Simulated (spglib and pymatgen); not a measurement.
Film: YInCu, P-62m (No. 189), a = b = 7.4299 Å, c = 3.9474 Å, α = β = 90.00°, γ = 120.00°.

Substrate: Ge, Fd-3m, origin choice 1 (No. 227), a = b = c = 5.6749 Å, α = β = γ = 90.00°; face (110).

Q: Find a small coincidence cell for low-index faces of YInCu on Ge (110), and its misfit.

A: One answer among several that fit: lattice matching after Zur and McGill, cells up to 250 Å², about 3 % in length and 1 % in angle, strain as put on the film; geometry alone, chemistry at the interface ignored.

```json
[
 {"film face": "(001)", "film meshes": "none", "substrate meshes": "–", "area (Å²)": "–", "side 1 (Å)": "–", "side 2 (Å)": "–", "angle (°)": "–", "strain 1 (%)": "–", "strain 2 (%)": "–"},
 {"film face": "(100)", "film meshes": "3", "substrate meshes": "4", "area (Å²)": "91.1", "side 1 (Å)": "4.01", "side 2 (Å)": "22.70", "angle (°)": "90.0", "strain 1 (%)": "+1.7", "strain 2 (%)": "+1.8"},
 {"film face": "(110)", "film meshes": "3", "substrate meshes": "7", "area (Å²)": "159.4", "side 1 (Å)": "4.01", "side 2 (Å)": "39.72", "angle (°)": "90.0", "strain 1 (%)": "+1.7", "strain 2 (%)": "+2.9"},
 {"film face": "(101)", "film meshes": "none", "substrate meshes": "–", "area (Å²)": "–", "side 1 (Å)": "–", "side 2 (Å)": "–", "angle (°)": "–", "strain 1 (%)": "–", "strain 2 (%)": "–"}
]
```

Ge: The structure is the DFT-relaxed one (GGA, GGA+U or r2SCAN) of Materials Project entry mp-32.

The structure is the DFT-relaxed one (GGA, GGA+U or r2SCAN) of Materials Project entry mp-1080624. Analysis: spglib and pymatgen, 0.01 Å.
